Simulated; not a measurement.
Species: PbF$_{2}$ (charge -1, doublet). 
Geometry from a B3LYP-D3(BJ)/def2-TZVP optimisation:
```xyz
3

Pb     0.0187    -0.0079     0.2533
F      0.7459     1.4403    -1.1716
F     -0.9161    -1.3686    -1.1363
```
Charge -1, spin multiplicity 2.

Parts of the frozen-core correlation energy in def2-TZVPP (hartree). Frozen orbitals: 11; correlated occupied orbitals by spin: 10 and 9; virtual: 91 and 92. UHF or UKS for open shells. No spin-orbit coupling. In def2 rows, elements after Kr have scalar-relativistic effective core potentials.

| term | value |
|---|---|
| reference (HF) | -390.89199 |
| MP2 opposite-spin | -0.43896 |
| MP2 same-spin | -0.15587 |
| CCSD correlation | -0.59489 |
| (T) | -0.01837 |
| T1 diagnostic | 0.017 |
| largest doubles amplitude | 0.035 |
| <S^2> of the reference | 0.761 |
